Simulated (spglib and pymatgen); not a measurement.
This cell was written in a non-standard basis with a shifted origin.

```
CELL_PARAMETERS angstrom
     10.01114     0.00000   -19.38173
     10.01114     4.81933     0.00000
     10.01114     0.00000     0.00000
ATOMIC_POSITIONS crystal
  Ba 0.34981 0.39271 0.18841
  Ba 0.52732 0.89271 0.19071
  Ba 0.77571 0.39271 0.26251
  Ba 0.02732 0.39271 0.83799
  Ba 0.09820 0.39271 0.26711
  Ba 0.59820 0.89271 0.61983
  Ba 0.27571 0.89271 0.26941
  Ba 0.84981 0.89271 0.19531
  Cd 0.44868 0.39271 0.47347
  Cd 0.67684 0.39271 0.74531
  Cd 0.17684 0.89271 0.98435
  Cd 0.94868 0.89271 0.71251
  Te 0.09248 0.89271 0.50702
  Te 0.40956 0.89271 0.87037
  Te 0.24103 0.89271 0.66385
  Te 0.38449 0.39271 0.79397
  Te 0.74103 0.39271 0.93743
  Te 0.53304 0.39271 0.95080
  Te 0.90956 0.39271 0.39385
  Te 0.71596 0.89271 0.06397
  Te 0.59248 0.39271 0.39136
  Te 0.21596 0.39271 0.58745
  Te 0.88449 0.89271 0.52039
  Te 0.03304 0.89271 0.06646
```

Task: Reduce this cell to its standard setting and name the space group.

Result: Orthorhombic, point group mmm, Pearson symbol oP24; the primitive cell holds 24 atoms. Sites, in one of the equivalent choices of origin:

Space group Pnma (No. 62); a = 10.0111 Å, b = 4.8193 Å, c = 19.3817 Å, α = β = γ = 90.00°

```csv
atom,site,symmetry,x,y,z
Ba,4c,.m.,0.2534,0.2500,0.4629
Ba,4c,.m.,0.0736,0.7500,0.2146
Cd,4c,.m.,0.3695,0.2500,0.1359
Te,4c,.m.,0.1132,0.2500,0.0717
Te,4c,.m.,0.0117,0.7500,0.4032
Te,4c,.m.,0.3078,0.2500,0.2797
```

Coordinates from mp-16904 of the Materials Project (computed, not measured). (spglib and pymatgen; tolerance 0.01 Å.)
